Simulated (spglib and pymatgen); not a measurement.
## AgNO3 structure problem

```yaml
crystal:
  lattice:
    - [2.57619, 1.48736, 5.44173]
    - [-2.57619, 1.48736, 5.44173]
    - [0.00000, -2.97473, 5.44173]
  atoms:
    - { symbol: Ag, position: [0.00345, 0.00345, 0.00345] }
    - { symbol: Ag, position: [0.50345, 0.50345, 0.50345] }
    - { symbol: N, position: [0.77698, 0.77698, 0.77698] }
    - { symbol: N, position: [0.27698, 0.27698, 0.27698] }
    - { symbol: O, position: [0.48858, 0.00823, 0.33590] }
    - { symbol: O, position: [0.00823, 0.33590, 0.48858] }
    - { symbol: O, position: [0.33590, 0.48858, 0.00823] }
    - { symbol: O, position: [0.83590, 0.50823, 0.98858] }
    - { symbol: O, position: [0.98858, 0.83590, 0.50823] }
    - { symbol: O, position: [0.50823, 0.98858, 0.83590] }
```

Problem. Give the reciprocal lattice vectors (with 2π) and the volume of the Brillouin zone.

Solution. rows in 1/Å:
```
 1.2195   0.7041   0.3849
-1.2195   0.7041   0.3849
 0.0000  -1.4081   0.3849
```

Zone volume 1.983 Å⁻³.

Problem. Reduce the Γ-centred 8×8×8 Monkhorst–Pack mesh by symmetry and time reversal: how many points are left?

Solution. 65 of 512.

Problem. Give a standard band path and its points in this reciprocal basis.

Solution. This is not unique; one that fits is the path of Hinuma et al. (seekpath, lattice type hR1): Γ–T, T–H_2, H_0–L, L–Γ, Γ–S_0, S_2–F, F–Γ.

| point | k1 | k2 | k3 |
|---|---|---|---|
| Γ | 0.0000 | 0.0000 | 0.0000 |
| T | 0.5000 | 0.5000 | 0.5000 |
| H_2 | 0.7835 | 0.2165 | 0.5000 |
| H_0 | 0.5000 | -0.2165 | 0.2165 |
| L | 0.5000 | 0.0000 | 0.0000 |
| S_0 | 0.3582 | -0.3582 | 0.0000 |
| S_2 | 0.6418 | 0.0000 | 0.3582 |
| F | 0.5000 | 0.0000 | 0.5000 |

Structure: Materials Project mp-552185, relaxed with DFT. By spglib and pymatgen, symprec 0.01 Å.
